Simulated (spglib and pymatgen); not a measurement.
**CeMg$_{2}$Ni$_{9}$ in R-3m**

```cif
data_Ce3Mg6Ni27
_chemical_formula_sum 'Ce3 Mg6 Ni27'
_space_group_name_H-M_alt 'R-3m :H'
_space_group_IT_number 166
_space_group_name_Hall '-R 3 2"'
_cell_length_a 4.81384
_cell_length_b 4.81384
_cell_length_c 23.47509
_cell_angle_alpha 90.000
_cell_angle_beta 90.000
_cell_angle_gamma 120.000
loop_
_atom_site_label
_atom_site_type_symbol
_atom_site_symmetry_multiplicity
_atom_site_Wyckoff_symbol
_atom_site_fract_x
_atom_site_fract_y
_atom_site_fract_z
_atom_site_occupancy
Ce1 Ce 3 a 0.00000 0.00000 0.00000 1
Mg1 Mg 6 c 0.00000 0.00000 0.14453 1
Ni1 Ni 18 h 0.50154 0.00307 0.08475 1
Ni2 Ni 6 c 0.00000 0.00000 0.33408 1
Ni3 Ni 3 b 0.00000 0.00000 0.50000 1
```

Q: How many optical modes are there at Γ, of which symmetry, and which show in IR and Raman spectra?

A: Point group -3m, 12 atoms in the primitive cell, 36 modes. Γ = 4A1g + A2g + 5Eg + A1u + 6A2u + 7Eu. Acoustic: A2u + Eu. IR active: 5A2u + 6Eu. Raman active: 4A1g + 5Eg. Silent: A2g + A1u. (Labels as in phonopy's character tables, standard setting.)

Q: Which tensor components does the point group allow?

A: Point group: -3m
Centre of inversion: yes
Chiral (Sohncke) group: no
Spontaneous polarisation: forbidden
Dielectric tensor: 2 independent; non-zero ε11, ε22, ε33
Piezoelectric tensor: all zero
Elastic tensor: 6 independent; non-zero C11, C12, C13, C14, C22, C23, C24, C33, C44, C55, C56, C66

(Cartesian frame: a along x, b in the xy plane; Voigt indices.)

Coordinates from mp-13505 of the Materials Project (computed, not measured). Worked out with spglib and pymatgen to 0.01 Å.
